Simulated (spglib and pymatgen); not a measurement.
```cif
data_Ag2La6Se14Si2
_chemical_formula_sum 'La6 Si2 Ag2 Se14'
_space_group_name_H-M_alt 'P63'
_space_group_IT_number 173
_space_group_name_Hall 'P 6c'
_cell_length_a 10.91615
_cell_length_b 10.91615
_cell_length_c 6.12578
_cell_angle_alpha 90.000
_cell_angle_beta 90.000
_cell_angle_gamma 120.000
loop_
_atom_site_label
_atom_site_type_symbol
_atom_site_symmetry_multiplicity
_atom_site_Wyckoff_symbol
_atom_site_fract_x
_atom_site_fract_y
_atom_site_fract_z
_atom_site_occupancy
La1 La 6 c 0.35723 0.23258 0.24018 1
Si1 Si 2 b 0.33333 0.66667 0.32993 1
Ag1 Ag 2 a 0.00000 0.00000 0.19382 1
Se1 Se 6 c 0.11127 0.58813 0.47739 1
Se2 Se 6 c 0.09251 0.26777 0.22615 1
Se3 Se 2 b 0.66667 0.33333 0.45891 1
```

Question: Can this crystal be polar, piezoelectric or chiral, and how many independent tensor components has it?

Answer: 
| Property | Value |
|---|---|
| Point group | 6 |
| Centre of inversion | no |
| Chiral (Sohncke) group | yes |
| Spontaneous polarisation | allowed, components z |
| Dielectric tensor | 2 independent; non-zero ε11, ε22, ε33 |
| Piezoelectric tensor | 4 independent; non-zero d14, d15, d24, d25, d31, d32, d33 |
| Elastic tensor | 5 independent; non-zero C11, C12, C13, C22, C23, C33, C44, C55, C66 |

(Cartesian frame: a along x, b in the xy plane; Voigt indices.)

Structure: Materials Project mp-6485, relaxed with DFT. (spglib and pymatgen; tolerance 0.01 Å.)
